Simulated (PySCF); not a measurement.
Gas-phase reaction: SnH4 + C2H4 ⇌ SnH2 + C2H6

Computed with PySCF and rigid-rotor harmonic-oscillator thermochemistry at 1 bar. † marks an energy on the PBE0/def2-TZVP geometry and frequencies; other levels use their own. MP2 freezes the core. All species are closed-shell singlets. Sn: scalar-relativistic def2 core potential, no spin-orbit coupling. SnH2: computed as isolated molecules; such fragments, hydroxides, amides, oligomers or adducts are transient or little studied in the gas. MP2 isn't extrapolated to the basis-set limit.

PBE/def2-TZVP† gives ΔH°(298 K) = -63 kJ.

Question: What do MP2/def2-SVP†, PBE0/def2-TZVP, LDA/def2-TZVP† give?

Answer: MP2/def2-SVP†: -56 kJ; PBE0/def2-TZVP: -63 kJ; LDA/def2-TZVP†: -54 kJ. For scale, ΔH°(298 K) is -63 kJ at this level, -52 kJ at ωB97M-V/def2-TZVP†, and runs from -186 to -45 kJ over the 18 levels computed.
